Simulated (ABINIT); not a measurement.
## Converging the k-point mesh: LiBr (I4mm, 2 atoms in the cell)

```xyz
2
Lattice="0.0000 2.7418 2.7418 2.7418 0.0000 2.7418 2.7418 2.7418 0.0000" Properties=species:S:1:pos:R:3 pbc="T T T"
Li     0.0000     0.0000     0.0500
Br     2.7418     2.7418     2.7418
```

Method of the run: PBEsol, norm-conserving pseudopotentials (PseudoDojo nc-sr-04 PBEsol standard) (plane waves; ABINIT).

Base settings: pseudos = [Li.upf, Br.upf]; ecut = 74 Ry; ixc = -116133; occopt = 3; tsmear = 0.02 eV; ngkpt = 5 5 5; nshiftk = 1; shiftk = 0 0 0; potentials = PseudoDojo nc-sr-04 PBEsol standard; nband = 10.

Only quantities that move along the ladder and can be compared are tabulated.

The count of work is k-points × plane waves × bands × iterations; it is no time. 

The starting cell has typed, rounded lattice constants, without a prior relaxation at this level. Its lattice was rescaled by up to half a per cent. One atom was moved a little off its site on purpose.

| ngkpt | free energy less the last step's (meV/atom) | pressure (GPa) | largest difference of a force vector from the last step's (eV/Å) | gap on the mesh (eV) | count of work / last |
|---|---|---|---|---|---|
| 2 2 2 | 342.00 | 4.52 | 0.023 | 4.696 | 0.0027 |
| 3 3 3 | 39.91 | -0.19 | 0.003 | 4.784 | 0.0072 |
| 4 4 4 | 5.97 | -0.90 | 0.001 | 4.801 | 0.016 |
| 5 5 5 | 1.02 | -1.03 | 0.000 | 4.805 | 0.022 |
| 6 6 6 | 0.19 | -1.05 | 0.000 | 4.806 | 0.036 |
| 7 7 7 | 0.04 | -1.06 | 0.000 | 4.806 | 0.048 |
| 8 8 8 | 0.01 | -1.06 | 0.000 | 4.806 | 0.071 |
| 9 9 9 | 0.00 | -1.06 | 0.000 | 4.806 | 0.090 |
| 10 10 10 | 0.00 | -1.06 | 0.000 | 4.803 | 0.12 |
| 11 11 11 | 0.00 | -1.06 | 0.000 | 4.801 | 0.15 |
| 13 13 13 | 0.00 | -1.06 | 0.000 | 4.800 | 0.23 |
| 16 16 16 | 0.00 | -1.06 | 0.000 | 4.801 | 0.42 |
| 18 18 18 | 0.00 | -1.06 | 0.000 | 4.802 | 0.58 |
| 22 22 22 | 0.00 | -1.06 | 0.000 | 4.801 | 1.0 |

Coarsest ngkpt that holds the forces within 0.01 eV/Å of the last step, with all finer ones: 3 3 3, at 0.0072 of the last step's count of work; the step before is off by 0.023 eV/Å.

Coarsest ngkpt that holds the free energy within 0.5 meV/atom of the last step, with all finer ones: 6 6 6, at 0.036 of the last step's count of work; the step before is off by 1.0 meV/atom.
